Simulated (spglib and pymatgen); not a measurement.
## TbAl$_{3}$Cu$_{2}$ in P6/mmm

Space group P6/mmm (No. 191); a = 5.3133 Å, b = 5.3133 Å, c = 4.0279 Å, α = 90.00°, β = 90.00°, γ = 120.00°

```json
[
 {"atom": "Tb", "site": "1a", "symmetry": "6/mmm", "x": "0.0000", "y": "0.0000", "z": "0.0000"},
 {"atom": "Al", "site": "3g", "symmetry": "mmm", "x": "0.5000", "y": "0.5000", "z": "0.5000"},
 {"atom": "Cu", "site": "2c", "symmetry": "-6m2", "x": "0.3333", "y": "0.6667", "z": "0.0000"}
]
```

Q: Do the factor-group analysis of the Γ-point phonons.

A: Point group 6/mmm, 6 atoms in the primitive cell, 18 modes. Γ = B1g + E2g + 3A2u + B1u + B2u + 4E1u + E2u. Acoustic: A2u + E1u. IR active: 2A2u + 3E1u. Raman active: E2g. Silent: B1g + B1u + B2u + E2u. (Labels as in phonopy's character tables, standard setting.)

Structure: Materials Project mp-1208292, relaxed with DFT. By spglib and pymatgen, symprec 0.01 Å.
